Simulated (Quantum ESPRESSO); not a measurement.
```yaml
crystal:
  lattice:
    - [0.00000, 4.84296, 4.84296]
    - [4.84296, 0.00000, 4.84296]
    - [4.84296, 4.84296, 0.00000]
  atoms:
    - { symbol: Cs, position: [0.50000, 0.50000, 0.50000] }
    - { symbol: Rb, position: [0.75000, 0.75000, 0.75000] }
    - { symbol: Rb, position: [0.25000, 0.25000, 0.25000] }
    - { symbol: Sc, position: [0.00000, 0.00000, 0.00000] }
    - { symbol: F, position: [0.78970, 0.21030, 0.21030] }
    - { symbol: F, position: [0.21030, 0.78970, 0.78970] }
    - { symbol: F, position: [0.21030, 0.78970, 0.21030] }
    - { symbol: F, position: [0.78970, 0.21030, 0.78970] }
    - { symbol: F, position: [0.21030, 0.21030, 0.78970] }
    - { symbol: F, position: [0.78970, 0.78970, 0.21030] }
```
The geometry is a computed Materials Project entry, not a measured one. It is CsRb2ScF6 in Fm-3m; whether this form has been observed was not checked. Stability against distortions was not tested. The run has no spin polarisation.

A lattice sum over point charges, one formal value an element (Cs +1, Rb +1, Sc +3, F -1), with no Sternheimer factor, costs far less than a self-consistent run. Taken along the main axis of each site's self-consistent tensor, it gives:

```csv
site,"V along that axis, point charges (a.u.)"
"F (atoms 5, 6, 7, 8, 9, 10)",0.089
```

Q: How do the values of a PBE PAW density (pw.x of a modified build of Quantum ESPRESSO, JTH datasets) with the all-electron reconstruction of Petrilli and co-workers compare?

A: 
```tsv
site	Vzz, PAW (a.u.)	PAW over point charges
F	0.133	1.5
```
  Cores are frozen. Against all-electron runs on small test molecules, this scheme's |Vzz| missed by −6 to +4 % (−29 % in KF) on F.
